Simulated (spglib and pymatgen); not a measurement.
```cif
data_C6Li3Mn3O18
_chemical_formula_sum 'Li3 Mn3 C6 O18'
_space_group_name_H-M_alt 'R-3 :H'
_space_group_IT_number 148
_space_group_name_Hall '-R 3'
_cell_length_a 4.72415
_cell_length_b 4.72415
_cell_length_c 15.43244
_cell_angle_alpha 90.000
_cell_angle_beta 90.000
_cell_angle_gamma 120.000
loop_
_atom_site_label
_atom_site_type_symbol
_atom_site_symmetry_multiplicity
_atom_site_Wyckoff_symbol
_atom_site_fract_x
_atom_site_fract_y
_atom_site_fract_z
_atom_site_occupancy
Li1 Li 3 a 0.00000 0.00000 0.00000 1
Mn1 Mn 3 b 0.00000 0.00000 0.50000 1
C1 C 6 c 0.00000 0.00000 0.24536 1
O1 O 18 f 0.00803 0.27767 0.24597 1
```

Problem. What layers does a cut along (110) meet, and what is the surface unit cell?

Solution. Surface mesh 5.822 Å × 7.498 Å, angle 105.4°, area 42.09 Å². The stacking repeats (up to a lateral shift) every 2.362 Å. Layers (atoms within 0.1 Å grouped), per mesh:

```tsv
layer	height (Å)	atoms	gap to next (Å)
1	0.03	O2	0.42
2	0.45	O	0.22
3	0.67	O	0.42
4	1.10	O2	0.65
5	1.74	Mn C2 Li	0.65
```

The structure is the DFT-relaxed one (GGA, GGA+U or r2SCAN) of Materials Project entry mp-769558. Analysis: spglib and pymatgen, 0.01 Å.
